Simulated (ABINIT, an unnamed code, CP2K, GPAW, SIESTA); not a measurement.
Code comparison for SrHI (P1, 6 atoms in the cell)

Self-consistent single point.

```yaml
crystal:
  lattice:
    - [4.28957, 0.00000, 0.00000]
    - [0.00000, 4.28957, 0.00000]
    - [0.00000, 0.00000, 9.09781]
  atoms:
    - { symbol: Sr, position: [0.99513, 0.49668, 0.14169] }
    - { symbol: Sr, position: [0.49912, 0.99991, 0.85416] }
    - { symbol: H, position: [0.50918, 0.49842, 0.00064] }
    - { symbol: H, position: [0.99584, 0.00235, 0.00108] }
    - { symbol: I, position: [0.99964, 0.50069, 0.68505] }
    - { symbol: I, position: [0.50110, 0.00195, 0.31738] }
```

Shared settings, as the unnamed code writes them: kpoints.mp_grid.grid = 4 4 2; scf.occupations.method = fixed. Potentials and cutoffs stand in the table.

```json
[
 {"code": "CP2K", "model": "PBEsol, GPW, DZVP-MOLOPT-SR-GTH basis, GTH-PBE potentials (GTH_POTENTIALS)", "pressure (GPa)": "-1.65", "largest force (eV/Å)": "0.137", "gap on the mesh (eV)": "3.229", "cutoff": "grid 500 Ry"},
 {"code": "ABINIT", "model": "PBEsol, norm-conserving pseudopotentials (PseudoDojo nc-sr-04 PBEsol standard)", "pressure (GPa)": "-1.41", "largest force (eV/Å)": "0.200", "gap on the mesh (eV)": "3.256", "cutoff": "36 Ha"},
 {"code": "unnamed code", "model": "PBEsol, default PAW files made with PBE", "pressure (GPa)": "-1.41", "largest force (eV/Å)": "0.201", "gap on the mesh (eV)": "3.257", "cutoff": "default"},
 {"code": "GPAW", "model": "PBEsol, GPAW PAW datasets PBEsol (made by gpaw-setup)", "pressure (GPa)": "-1.22", "largest force (eV/Å)": "0.210", "gap on the mesh (eV)": "3.263", "cutoff": "850 eV"},
 {"code": "SIESTA", "model": "GGA PBEsol, numerical atomic orbitals DZP, PseudoDojo PBEsol standard norm-conserving potentials (rewritten from UPF to PSML)", "pressure (GPa)": "0.13", "largest force (eV/Å)": "0.437", "gap on the mesh (eV)": "3.405", "cutoff": "grid 350 Ry"}
]
```

Size of the force on each atom (eV/Å): Sizes of forces hide their directions.

| code | Sr1 | Sr2 | H3 | H4 | I5 | I6 |
|---|---|---|---|---|---|---|
| CP2K | 0.137 | 0.102 | 0.121 | 0.074 | 0.024 | 0.106 |
| ABINIT | 0.200 | 0.032 | 0.140 | 0.083 | 0.130 | 0.192 |
| unnamed code | 0.201 | 0.031 | 0.140 | 0.083 | 0.129 | 0.191 |
| GPAW | 0.210 | 0.023 | 0.141 | 0.084 | 0.111 | 0.174 |
| SIESTA | 0.437 | 0.101 | 0.236 | 0.137 | 0.207 | 0.143 |

Gaps are read on the mesh.

On the unnamed code's run: spin-orbit coupling is off.

The spread over the programs that give each value: pressure within 1.78 GPa; largest force within 0.300 eV/Å; gap on the mesh within 0.176 eV.

CP2K and SIESTA use small atom-centred bases, whose incompleteness enters pressures, forces and empty levels differently from a plane-wave cutoff. The unnamed code's pressure is given at a fixed set of plane waves, as the other plane-wave codes print theirs; with its correction for the finite basis it is -1.38 GPa. In the pressure, SIESTA (by 1.54) lies more than 1 GPa from the median of the plane-wave programs. In the gap, SIESTA (by 0.148) lies more than 0.12 eV from the median of the plane-wave programs. In the force vectors, CP2K (by 0.106) and SIESTA (by 0.336) lie more than 0.08 eV/Å from the median of the plane-wave programs.

The starting cell comes from a database of computed structures (which also holds hypothetical and non-ambient phases and stackings), without a prior relaxation at this level. Its atoms were displaced at random from the sites of space group no. 129.

Keys are those of the unnamed code.
